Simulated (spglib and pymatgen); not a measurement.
Total pair distribution g(r) of the ideal crystal, all pairs weighted alike, broadened by a Gaussian of σ = 0.08 Å:

| r (Å) | g(r) |
|---|---|
| 1.6 | 0.00 |
| 1.7 | 0.11 |
| 1.8 | 0.86 |
| 1.9 | 1.70 |
| 2.0 | 0.95 |
| 2.1 | 0.15 |
| 2.2 | 0.12 |
| 2.3 | 1.14 |
| 2.4 | 2.73 |
| 2.5 | 1.72 |
| 2.6 | 0.82 |
| 2.7 | 1.24 |
| 2.8 | 1.41 |
| 2.9 | 1.88 |
| 3.0 | 1.41 |
| 3.1 | 0.85 |
| 3.2 | 0.48 |
| 3.3 | 0.31 |
| 3.4 | 0.51 |
| 3.5 | 0.73 |
| 3.6 | 0.53 |
| 3.7 | 0.50 |
| 3.8 | 1.09 |
| 3.9 | 1.39 |
| 4.0 | 0.82 |
| 4.1 | 0.65 |
| 4.2 | 1.95 |
| 4.3 | 2.38 |
| 4.4 | 1.24 |
| 4.5 | 0.70 |
| 4.6 | 0.76 |
| 4.7 | 1.05 |
| 4.8 | 0.98 |
| 4.9 | 0.87 |
| 5.0 | 0.90 |
| 5.1 | 0.85 |
| 5.2 | 0.95 |
| 5.3 | 0.80 |
| 5.4 | 0.83 |
| 5.5 | 0.76 |
| 5.6 | 0.99 |
| 5.7 | 1.17 |
| 5.8 | 1.11 |
| 5.9 | 1.05 |
| 6.0 | 0.95 |

**Question.** To which candidate does the pair distribution belong?
(A) EuNbO3, Imma (No. 74), a = 5.7099 Å, b = 8.0319 Å, c = 5.7555 Å, α = β = γ = 90.00°
(B) NbFeO4, C2/m (No. 12), a = 12.5944 Å, b = 3.8642 Å, c = 6.7118 Å, α = γ = 90.00°, β = 107.48°
(C) Eu3InO, Pm-3m (No. 221), a = b = c = 5.0526 Å, α = β = γ = 90.00°
(D) EuNbO4, C2/c (No. 15), a = 7.1928 Å, b = 11.1275 Å, c = 5.1665 Å, α = γ = 90.00°, β = 131.30°

**Answer.** D, EuNbO4, C2/c (No. 15), a = 7.1928 Å, b = 11.1275 Å, c = 5.1665 Å, α = γ = 90.00°, β = 131.30°

Other candidates: Eu3InO, DFT-relaxed, Materials Project mp-1069296; NbFeO4, DFT-relaxed, Materials Project mp-31761; EuNbO3, DFT-relaxed, Materials Project mp-1078341.

Coordinates from mp-12646 of the Materials Project (computed, not measured). By spglib and pymatgen, symprec 0.01 Å.
